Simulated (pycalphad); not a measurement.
Computed with pycalphad from the COST 507 light-alloy database (1999), at 1 atm. The database dates from 1999; later assessments differ in places, in temperatures and in the compounds included. Diffusion is slow at the low end, where real alloys seldom reach equilibrium.

Question: How does the equilibrium phase assembly of Al-2.806Fe-0.64Mn (wt.%) change on cooling from 1850 K to 500 K?

Answer: 
```tsv
T (K)	phases above	phases below
988.0	liquid	AL13FE4 + liquid
927.5	AL13FE4 + liquid	AL13FE4 + fcc
913.9	AL13FE4 + fcc	AL13FE4 + AL6MN + fcc
```
Changes were sought between steps of 75 K, so a narrower field can be missed.

Database names, with the compositions (at.%) that they take in these runs: AL13FE4: Al 76 Fe 21-23 Mn 1; AL6MN: Al 86 Fe 8-10 Mn 4-6.
